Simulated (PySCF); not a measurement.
F3Si, SMILES F[Si](F)F (connectivity only; charge and spin as stated), charge +1, multiplicity 1.

Geometry optimised at TPSSh-D3(BJ)/def2-TZVP. The multiplicity is an assumed one; other spin states were not compared. The isomer is the one that the SMILES or the coordinates give; other isomers of the formula were not compared.

These are CAM-B3LYP/def2-TZVPD in PySCF values and carry that method's errors.

Symmetry labels are those of the subgroup C2v that the program uses (full group D3h).

Task: List the valence orbital energies around the gap with their symmetry. (An estimate is asked for; the answer gives what the named calculation found.)

Result: 
```tsv
orbital	symmetry	energy (eV)
HOMO−7	A1	-24.50
HOMO−6	B1	-24.50
HOMO−5	B2	-23.72
HOMO−4	B1	-23.04
HOMO−3	A1	-23.04
HOMO−2	B2	-22.69
HOMO−1	A2	-22.69
HOMO	B1	-22.00
LUMO	A1	-8.78
LUMO+1	B2	-7.37
LUMO+2	A1	-3.25
LUMO+3	B1	-3.25
```
